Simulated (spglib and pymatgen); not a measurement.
# YCo5 structure problem

A powder of YCo5 is hexagonal.

Simulated powder pattern, Cu Kα, λ = 1.54184 Å (kinematic, ideal powder, no thermal factors, no anomalous dispersion; the 18 strongest lines at most, above 1 %, up to 2θ = 90°):

```json
[
 {"2θ (°)": "20.82", "I/Imax (%)": "5.9"},
 {"2θ (°)": "30.80", "I/Imax (%)": "28"},
 {"2θ (°)": "36.47", "I/Imax (%)": "25"},
 {"2θ (°)": "42.36", "I/Imax (%)": "32"},
 {"2θ (°)": "43.25", "I/Imax (%)": "100"},
 {"2θ (°)": "45.82", "I/Imax (%)": "29"},
 {"2θ (°)": "48.46", "I/Imax (%)": "22"},
 {"2θ (°)": "59.93", "I/Imax (%)": "11"},
 {"2θ (°)": "62.14", "I/Imax (%)": "7.2"},
 {"2θ (°)": "64.16", "I/Imax (%)": "17"},
 {"2θ (°)": "65.63", "I/Imax (%)": "4.2"},
 {"2θ (°)": "70.32", "I/Imax (%)": "21"},
 {"2θ (°)": "75.36", "I/Imax (%)": "2.0"},
 {"2θ (°)": "77.48", "I/Imax (%)": "17"},
 {"2θ (°)": "82.98", "I/Imax (%)": "13"},
 {"2θ (°)": "83.71", "I/Imax (%)": "4.2"},
 {"2θ (°)": "85.66", "I/Imax (%)": "3.0"},
 {"2θ (°)": "86.73", "I/Imax (%)": "3.2"}
]
```

### Question
Index the lines and give the lattice centring and cell parameters.

### Answer
Centring P, a = b = 4.928 Å, c = 3.961 Å, α = β = 90.00°, γ = 120.00°. Lines: 20.82° (1 0 -1 0), 30.80° (1 0 -1 1), 36.47° (1 1 -2 0), 42.36° (2 0 -2 0), 43.25° (1 1 -2 1), 45.82° (0002), 48.46° (2 0 -2 1), 59.93° (1 1 -2 2), 62.14° (2 1 -3 1), 64.16° (2 0 -2 2), 65.63° (3 0 -3 0), 70.32° (3 0 -3 1), 75.36° (1 0 -1 3), 77.48° (2 2 -4 0), 82.98° (1 1 -2 3), 83.71° (3 0 -3 2), 85.66° (3 1 -4 1), 86.73° (2 0 -2 3). The structure behind the pattern has space group P6/mmm (No. 191); the lines alone need not fix it.

The structure is the DFT-relaxed one (GGA, GGA+U or r2SCAN) of Materials Project entry mp-2827. (spglib and pymatgen; tolerance 0.01 Å.)
